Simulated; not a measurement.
Input for the program: R-B3LYP-D3(BJ)/def2-TZVP on AlF.

Input for the program:
```yaml
crystal:
  periodic: [false, false, false]
  atoms:
    - {symbol: Al, position_ang: [0.00000000, 0.00000000, 0.00000000]}
    - {symbol: F, position_ang: [0.00000000, 0.00000000, 1.69100000]}
basis:
  gaussian:
    orbitals: def2-TZVP
hamiltonian:
  xc: b3lyp
  dispersion: d3bj
relax: {f_tol: 0.003, max_steps: 120}
```

The log:

```
WARN dft: RAYON_NUM_THREADS=1 ignored (pool sized by the plan → 1); use --threads N
Functional definition: B3LYP
integrals: 0.01 GiB planned
415 factors; their error is unknown
mean field: 0.13 GiB planned
mean field evaluation 1: about -9314.6948 eV, gradient 4.3e1 eV
mean field evaluation 2: about -9298.0220 eV, gradient 1.1e2 eV
mean field evaluation 4: about -9317.4586 eV, gradient 1.3e0 eV
mean field evaluation 8: about -9317.4772 eV, gradient 7.4e-3 eV
mean field -9317.47718445 eV, -342.4109709156 hartree, gradient 1.9e-5 eV, S^2 0.000000; 0 other end points of the search recorded, 0 dependent functions left out
the calculation of the forces begins
reference -9317.47734265 eV, -342.4109767294 hartree; 11, 11 occupied and 57, 57 virtual orbitals, 415 factors
relax step   1: F+E_penalty+E_count = -9317.50293725 eV  Δ(F+E_penalty+E_count) = +0.000e0 eV  max|allowed force component| = 4.507e-1 eV/Å  Δτ_max = 0.0000 Å  (23 SCF iters, accepted)
these checks for a lower state are left out or cut short: starts, cluster_reference, orbital_swaps, neighbouring_geometries, increment
integrals: 0.01 GiB planned
415 factors; their error is unknown
mean field: 0.13 GiB planned
mean field evaluation 16: about -9317.4634 eV, gradient 3.4e-4 eV
mean field -9317.47981031 eV, -342.4110674143 hartree, gradient 1.3e-5 eV, S^2 0.000000; 0 other end points of the search recorded, 0 dependent functions left out
the calculation of the forces begins
reference -9317.47996843 eV, -342.4110732249 hartree; 11, 11 occupied and 57, 57 virtual orbitals, 415 factors
relax step   2: F+E_penalty+E_count = -9317.50556602 eV  Δ(F+E_penalty+E_count) = -2.629e-3 eV  max|allowed force component| = 2.928e-1 eV/Å  Δτ_max = 0.0035 Å  (25 SCF iters, accepted)
these checks for a lower state are left out or cut short: starts, cluster_reference, orbital_swaps, neighbouring_geometries, increment
integrals: 0.01 GiB planned
415 factors; their error is unknown
mean field: 0.13 GiB planned
mean field -9317.48163498 eV, -342.4111344698 hartree, gradient 1.3e-5 eV, S^2 0.000000; 0 other end points of the search recorded, 0 dependent functions left out
the calculation of the forces begins
reference -9317.48179298 eV, -342.4111402761 hartree; 11, 11 occupied and 57, 57 virtual orbitals, 415 factors
relax step   3: F+E_penalty+E_count = -9317.50739591 eV  Δ(F+E_penalty+E_count) = -1.830e-3 eV  max|allowed force component| = 1.334e-2 eV/Å  Δτ_max = 0.0065 Å  (25 SCF iters, accepted)
these checks for a lower state are left out or cut short: starts, cluster_reference, orbital_swaps, neighbouring_geometries, increment
integrals: 0.01 GiB planned
415 factors; their error is unknown
mean field: 0.13 GiB planned
mean field evaluation 32: about -9317.4816 eV, gradient 2.8e-2 eV
mean field -9317.48163881 eV, -342.4111346106 hartree, gradient 2.8e-5 eV, S^2 0.000000; 0 other end points of the search recorded, 0 dependent functions left out
the calculation of the forces begins
reference -9317.48179682 eV, -342.4111404171 hartree; 11, 11 occupied and 57, 57 virtual orbitals, 415 factors
relax step   4: F+E_penalty+E_count = -9317.50739950 eV  Δ(F+E_penalty+E_count) = -3.596e-6 eV  max|allowed force component| = 1.174e-3 eV/Å  Δτ_max = 0.0003 Å  (17 SCF iters, accepted)
integrals: 0.01 GiB planned
415 factors; their error is unknown
mean field: 0.13 GiB planned
mean field -9317.48163881 eV, -342.4111346106 hartree, gradient 2.8e-5 eV, S^2 0.000000; 1 other end points of the search recorded, 0 dependent functions left out
the calculation of the forces begins
reference -9317.48179682 eV, -342.4111404171 hartree; 11, 11 occupied and 57, 57 virtual orbitals, 415 factors
Total energy: -9317.50755750 eV, -342.4120871048 hartree
Atom 0 at    -0.000000    -0.000000     0.009696 Å, force    -0.000000    -0.000000     0.001174 eV/Å
Atom 1 at     0.000000     0.000000     1.681304 Å, force    -0.000000     0.000000    -0.001174 eV/Å
Dipole moment:    -0.000000     0.000000    -0.314956 e Å
```

The calculation finished and met its thresholds.

Cost: around 2.9 core-seconds (rough).
